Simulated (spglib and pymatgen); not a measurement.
# Cs₂SO₄: a form to analyse

```yaml
crystal:
  lattice:
    - [8.25400, 0.00000, 0.00000]
    - [0.00000, 6.25043, 0.00000]
    - [0.00000, 0.00000, 10.94332]
  atoms:
    - { symbol: Cs, position: [0.32534, 0.75000, 0.59082] }
    - { symbol: Cs, position: [0.67466, 0.25000, 0.40918] }
    - { symbol: Cs, position: [0.17466, 0.25000, 0.09082] }
    - { symbol: Cs, position: [0.82534, 0.75000, 0.90918] }
    - { symbol: Cs, position: [0.98912, 0.25000, 0.69869] }
    - { symbol: Cs, position: [0.01088, 0.75000, 0.30131] }
    - { symbol: Cs, position: [0.51088, 0.75000, 0.19869] }
    - { symbol: Cs, position: [0.48912, 0.25000, 0.80131] }
    - { symbol: S, position: [0.75824, 0.75000, 0.58349] }
    - { symbol: S, position: [0.24176, 0.25000, 0.41651] }
    - { symbol: S, position: [0.74176, 0.25000, 0.08349] }
    - { symbol: S, position: [0.25824, 0.75000, 0.91651] }
    - { symbol: O, position: [0.93719, 0.75000, 0.58718] }
    - { symbol: O, position: [0.06281, 0.25000, 0.41282] }
    - { symbol: O, position: [0.56281, 0.25000, 0.08718] }
    - { symbol: O, position: [0.43719, 0.75000, 0.91282] }
    - { symbol: O, position: [0.70034, 0.75000, 0.45489] }
    - { symbol: O, position: [0.29966, 0.25000, 0.54511] }
    - { symbol: O, position: [0.79966, 0.25000, 0.95489] }
    - { symbol: O, position: [0.20034, 0.75000, 0.04511] }
    - { symbol: O, position: [0.69525, 0.94360, 0.64601] }
    - { symbol: O, position: [0.30475, 0.05640, 0.35399] }
    - { symbol: O, position: [0.80475, 0.05640, 0.14601] }
    - { symbol: O, position: [0.19525, 0.94360, 0.85399] }
    - { symbol: O, position: [0.19525, 0.55640, 0.85399] }
    - { symbol: O, position: [0.80475, 0.44360, 0.14601] }
    - { symbol: O, position: [0.30475, 0.44360, 0.35399] }
    - { symbol: O, position: [0.69525, 0.55640, 0.64601] }
```

Q: Write the same structure as an XYZ file.

A: 
```xyz
28
Lattice="8.2540 0.0000 0.0000 0.0000 6.2504 0.0000 0.0000 0.0000 10.9433" Properties=species:S:1:pos:R:3 pbc="T T T"
Cs     2.6854     4.6878     6.4655
Cs     5.5686     1.5626     4.4778
Cs     1.4416     1.5626     0.9939
Cs     6.8124     4.6878     9.9494
Cs     8.1642     1.5626     7.6460
Cs     0.0898     4.6878     3.2973
Cs     4.2168     4.6878     2.1743
Cs     4.0372     1.5626     8.7690
S      6.2585     4.6878     6.3853
S      1.9955     1.5626     4.5580
S      6.1225     1.5626     0.9137
S      2.1315     4.6878    10.0297
O      7.7356     4.6878     6.4257
O      0.5184     1.5626     4.5176
O      4.6454     1.5626     0.9540
O      3.6086     4.6878     9.9893
O      5.7806     4.6878     4.9780
O      2.4734     1.5626     5.9653
O      6.6004     1.5626    10.4497
O      1.6536     4.6878     0.4937
O      5.7386     5.8979     7.0695
O      2.5154     0.3525     3.8738
O      6.6424     0.3525     1.5978
O      1.6116     5.8979     9.3455
O      1.6116     3.4777     9.3455
O      6.6424     2.7727     1.5978
O      2.5154     2.7727     3.8738
O      5.7386     3.4777     7.0695
```

Coordinates from mp-505782 of the Materials Project (computed, not measured). (spglib and pymatgen; tolerance 0.01 Å.)
